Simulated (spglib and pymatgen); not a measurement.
Ca₃LaSi₈ in P-4m2

Space group P-4m2 (No. 115); a = 4.314 Å, b = 4.314 Å, c = 13.506 Å, α = 90.00°, β = 90.00°, γ = 90.00°

```json
[
 {"atom": "Ca", "site": "1d", "symmetry": "-4m2", "x": "0.0000", "y": "0.0000", "z": "0.5000"},
 {"atom": "Ca", "site": "2g", "symmetry": "2mm.", "x": "0.0000", "y": "0.5000", "z": "0.2509"},
 {"atom": "La", "site": "1b", "symmetry": "-4m2", "x": "0.5000", "y": "0.5000", "z": "0.0000"},
 {"atom": "Si", "site": "2e", "symmetry": "2mm.", "x": "0.0000", "y": "0.0000", "z": "0.0852"},
 {"atom": "Si", "site": "2f", "symmetry": "2mm.", "x": "0.5000", "y": "0.5000", "z": "0.4151"},
 {"atom": "Si", "site": "2g", "symmetry": "2mm.", "x": "0.5000", "y": "0.0000", "z": "0.1647"},
 {"atom": "Si", "site": "2g", "symmetry": "2mm.", "x": "0.5000", "y": "0.0000", "z": "0.3351"}
]
```

Question: Do the factor-group analysis of the Γ-point phonons.

Answer: Point group -42m, 12 atoms in the primitive cell, 36 modes. Γ = 5A1 + 7B2 + 12E. Acoustic: B2 + E. IR active: 6B2 + 11E. Raman active: 5A1 + 6B2 + 11E. Silent: none. (Labels as in phonopy's character tables, standard setting.)

Question: Which tensor components does the point group allow?

Answer: 
| Quantity | Value |
|---|---|
| Point group | -42m |
| Centre of inversion | no |
| Chiral (Sohncke) group | no |
| Spontaneous polarisation | forbidden |
| Dielectric tensor | 2 independent; non-zero ε11, ε22, ε33 |
| Piezoelectric tensor | 2 independent; non-zero d15, d24, d31, d32 |
| Elastic tensor | 6 independent; non-zero C11, C12, C13, C22, C23, C33, C44, C55, C66 |

(Cartesian frame: a along x, b in the xy plane; Voigt indices.)

Structure: Materials Project mp-1227663, relaxed with DFT. Worked out with spglib and pymatgen to 0.01 Å.
